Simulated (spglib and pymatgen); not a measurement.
An unreduced description of a crystal follows.

```yaml
crystal:
  lattice:
    - [2.09126, 1.52819, -7.06631]
    - [-4.02373, 2.69522, -11.29555]
    - [8.33209, 3.47532, 11.23316]
  atoms:
    - { symbol: Se, position: [0.72454, 0.04934, 0.87058] }
    - { symbol: Se, position: [0.51086, 0.11986, 0.08426] }
    - { symbol: Se, position: [0.72454, 0.04934, 0.37058] }
    - { symbol: Se, position: [0.51086, 0.61986, 0.58426] }
    - { symbol: Se, position: [0.15402, 0.11986, 0.22742] }
    - { symbol: Se, position: [0.65402, 0.26302, 0.72742] }
    - { symbol: Se, position: [0.15402, 0.26302, 0.72742] }
    - { symbol: Se, position: [0.65402, 0.61986, 0.22742] }
    - { symbol: Tb, position: [0.38586, 0.76302, 0.85242] }
    - { symbol: Tb, position: [0.01086, 0.63802, 0.47742] }
    - { symbol: Tb, position: [0.38586, 0.63802, 0.35242] }
    - { symbol: Tb, position: [0.13586, 0.38802, 0.60242] }
    - { symbol: Tb, position: [0.13586, 0.76302, 0.10242] }
    - { symbol: Tb, position: [0.01086, 0.38802, 0.97742] }
```

Find the space group, the conventional cell and the occupied Wyckoff positions.

Cubic, point group -43m, Pearson symbol cI28; the primitive cell holds 14 atoms. Sites, in one of the equivalent choices of origin:

Space group I-43d (No. 220); a = 8.6903 Å, b = 8.6903 Å, c = 8.6903 Å, α = 90.00°, β = 90.00°, γ = 90.00°

```
atom  site  symmetry       x       y       z
----  ----  --------  ------  ------  ------
Tb     12a      -4..  0.0000  0.2500  0.3750
Se     16c       .3.  0.0716  0.0716  0.0716
```

Coordinates from mp-568808 of the Materials Project (computed, not measured). By spglib and pymatgen, symprec 0.01 Å.
